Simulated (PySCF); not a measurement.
Gas-phase reaction: TiBr4 + 2 Cl2 ⇌ TiCl4 + 2 Br2

Method: PySCF energies (xtb for GFN2) plus ideal-gas RRHO corrections (1 bar). † marks an energy on the PBE0/def2-TZVP geometry and frequencies; other levels use their own. MP2 and CCSD(T) freeze the core. 6-31G* has spherical d functions here. All species are closed-shell singlets. B3LYP is the form with VWN-RPA correlation. Br: all electrons, no relativistic terms. MP2 isn't extrapolated to the basis-set limit. CCSD(T) isn't extrapolated to the basis-set limit. Warning, large T1 diagnostic: TiCl4 (CCSD(T)/def2-SVP†).

```json
[
 {"level": "B3LYP/6-31G*", "ΔH°(298 K), kJ": "(withheld)"},
 {"level": "BLYP/def2-TZVP†", "ΔH°(298 K), kJ": "-164"},
 {"level": "CCSD(T)/def2-SVP†", "ΔH°(298 K), kJ": "-162"},
 {"level": "GFN2-xTB", "ΔH°(298 K), kJ": "(withheld)"},
 {"level": "HF/6-31G*", "ΔH°(298 K), kJ": "(withheld)"},
 {"level": "HF/def2-TZVP†", "ΔH°(298 K), kJ": "-183"},
 {"level": "MP2/def2-TZVPP†", "ΔH°(298 K), kJ": "-120"},
 {"level": "PBE0/def2-SVP†", "ΔH°(298 K), kJ": "-189"},
 {"level": "PBE0/def2-TZVP", "ΔH°(298 K), kJ": "(withheld)"},
 {"level": "ωB97M-V/def2-TZVP†", "ΔH°(298 K), kJ": "-161"},
 {"level": "ωB97X-V/def2-TZVP†", "ΔH°(298 K), kJ": "-166"}
]
```

Task: Fill in the missing entries.

Result: 
- B3LYP/6-31G*, ΔH°(298 K), kJ: -176
- GFN2-xTB, ΔH°(298 K), kJ: -122
- HF/6-31G*, ΔH°(298 K), kJ: -177
- PBE0/def2-TZVP, ΔH°(298 K), kJ: -156
